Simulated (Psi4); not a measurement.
Interaction energy of C3H6 ··· Na+ (SMILES C1CC1 and [Na+]) (charge +1), singlet. Monomers: optimised at B3LYP-D3(BJ) (def2-TZVP), held rigid. Orientation: lowest of the rigid-body minima from ten starts at GFN2-xTB (searched outside a hard wall at short contacts). The monomers approach along the line of their centres of mass (distance R); nothing else relaxes. The shortest distances reach bonding range, where SAPT0 and rigid monomers are unreliable.

Methods: PBE/def2-TZVP, counterpoise-corrected (Psi4); PBE-D3(BJ)/def2-TZVP, counterpoise-corrected (Psi4); B3LYP-D3(BJ)/def2-TZVP, counterpoise-corrected (Psi4); wB97X-D/def2-TZVP, counterpoise-corrected (Psi4).

Interaction energies in kcal/mol; the last columns give the difference from wB97X-D:

```json
[
 {"R / Å": "2.56", "PBE/def2-TZVP": "-9.59", "PBE-D3(BJ)/def2-TZVP": "-10.94", "B3LYP-D3(BJ)/def2-TZVP": "-11.39", "wB97X-D/def2-TZVP": "-8.13", "PBE/def2-TZVP − wB97X-D/def2-TZVP": "-1.45", "PBE-D3(BJ)/def2-TZVP − wB97X-D/def2-TZVP": "-2.81", "B3LYP-D3(BJ)/def2-TZVP − wB97X-D/def2-TZVP": "-3.26"},
 {"R / Å": "2.71", "PBE/def2-TZVP": "-13.44", "PBE-D3(BJ)/def2-TZVP": "-14.75", "B3LYP-D3(BJ)/def2-TZVP": "-15.18", "wB97X-D/def2-TZVP": "-12.52", "PBE/def2-TZVP − wB97X-D/def2-TZVP": "-0.92", "PBE-D3(BJ)/def2-TZVP − wB97X-D/def2-TZVP": "-2.23", "B3LYP-D3(BJ)/def2-TZVP − wB97X-D/def2-TZVP": "-2.66"},
 {"R / Å": "2.94", "PBE/def2-TZVP": "-14.76", "PBE-D3(BJ)/def2-TZVP": "-16.01", "B3LYP-D3(BJ)/def2-TZVP": "-16.40", "wB97X-D/def2-TZVP": "-14.52", "PBE/def2-TZVP − wB97X-D/def2-TZVP": "-0.24", "PBE-D3(BJ)/def2-TZVP − wB97X-D/def2-TZVP": "-1.49", "B3LYP-D3(BJ)/def2-TZVP − wB97X-D/def2-TZVP": "-1.88"},
 {"R / Å": "3.14", "PBE/def2-TZVP": "-13.82", "PBE-D3(BJ)/def2-TZVP": "-15.01", "B3LYP-D3(BJ)/def2-TZVP": "-15.36", "wB97X-D/def2-TZVP": "-13.99", "PBE/def2-TZVP − wB97X-D/def2-TZVP": "0.17", "PBE-D3(BJ)/def2-TZVP − wB97X-D/def2-TZVP": "-1.02", "B3LYP-D3(BJ)/def2-TZVP − wB97X-D/def2-TZVP": "-1.37"},
 {"R / Å": "3.37", "PBE/def2-TZVP": "-11.93", "PBE-D3(BJ)/def2-TZVP": "-13.27", "B3LYP-D3(BJ)/def2-TZVP": "-13.83", "wB97X-D/def2-TZVP": "-12.38", "PBE/def2-TZVP − wB97X-D/def2-TZVP": "0.45", "PBE-D3(BJ)/def2-TZVP − wB97X-D/def2-TZVP": "-0.89", "B3LYP-D3(BJ)/def2-TZVP − wB97X-D/def2-TZVP": "-1.45"},
 {"R / Å": "3.65", "PBE/def2-TZVP": "-9.51", "PBE-D3(BJ)/def2-TZVP": "-11.50", "B3LYP-D3(BJ)/def2-TZVP": "-12.73", "wB97X-D/def2-TZVP": "-10.00", "PBE/def2-TZVP − wB97X-D/def2-TZVP": "0.49", "PBE-D3(BJ)/def2-TZVP − wB97X-D/def2-TZVP": "-1.50", "B3LYP-D3(BJ)/def2-TZVP − wB97X-D/def2-TZVP": "-2.73"},
 {"R / Å": "3.97", "PBE/def2-TZVP": "-7.14", "PBE-D3(BJ)/def2-TZVP": "-8.89", "B3LYP-D3(BJ)/def2-TZVP": "-9.93", "wB97X-D/def2-TZVP": "-7.52", "PBE/def2-TZVP − wB97X-D/def2-TZVP": "0.38", "PBE-D3(BJ)/def2-TZVP − wB97X-D/def2-TZVP": "-1.37", "B3LYP-D3(BJ)/def2-TZVP − wB97X-D/def2-TZVP": "-2.41"},
 {"R / Å": "4.44", "PBE/def2-TZVP": "-4.66", "PBE-D3(BJ)/def2-TZVP": "-5.89", "B3LYP-D3(BJ)/def2-TZVP": "-6.51", "wB97X-D/def2-TZVP": "-4.88", "PBE/def2-TZVP − wB97X-D/def2-TZVP": "0.21", "PBE-D3(BJ)/def2-TZVP − wB97X-D/def2-TZVP": "-1.01", "B3LYP-D3(BJ)/def2-TZVP − wB97X-D/def2-TZVP": "-1.63"},
 {"R / Å": "5.12", "PBE/def2-TZVP": "-2.63", "PBE-D3(BJ)/def2-TZVP": "-3.26", "B3LYP-D3(BJ)/def2-TZVP": "-3.50", "wB97X-D/def2-TZVP": "-2.73", "PBE/def2-TZVP − wB97X-D/def2-TZVP": "0.10", "PBE-D3(BJ)/def2-TZVP − wB97X-D/def2-TZVP": "-0.53", "B3LYP-D3(BJ)/def2-TZVP − wB97X-D/def2-TZVP": "-0.77"},
 {"R / Å": "6.14", "PBE/def2-TZVP": "-1.28", "PBE-D3(BJ)/def2-TZVP": "-1.50", "B3LYP-D3(BJ)/def2-TZVP": "-1.55", "wB97X-D/def2-TZVP": "-1.32", "PBE/def2-TZVP − wB97X-D/def2-TZVP": "0.04", "PBE-D3(BJ)/def2-TZVP − wB97X-D/def2-TZVP": "-0.18", "B3LYP-D3(BJ)/def2-TZVP − wB97X-D/def2-TZVP": "-0.22"},
 {"R / Å": "7.42", "PBE/def2-TZVP": "-0.62", "PBE-D3(BJ)/def2-TZVP": "-0.69", "B3LYP-D3(BJ)/def2-TZVP": "-0.69", "wB97X-D/def2-TZVP": "-0.64", "PBE/def2-TZVP − wB97X-D/def2-TZVP": "0.01", "PBE-D3(BJ)/def2-TZVP − wB97X-D/def2-TZVP": "-0.05", "B3LYP-D3(BJ)/def2-TZVP − wB97X-D/def2-TZVP": "-0.06"}
]
```

PBE/def2-TZVP is furthest from wB97X-D/def2-TZVP at 2.56 (-1.45 kcal/mol, below); its mean absolute difference over the points is 0.41 kcal/mol.

PBE-D3(BJ)/def2-TZVP is furthest from wB97X-D/def2-TZVP at 2.56 (-2.81 kcal/mol, below); its mean absolute difference over the points is 1.19 kcal/mol.

B3LYP-D3(BJ)/def2-TZVP is furthest from wB97X-D/def2-TZVP at 2.56 (-3.26 kcal/mol, below); its mean absolute difference over the points is 1.68 kcal/mol.
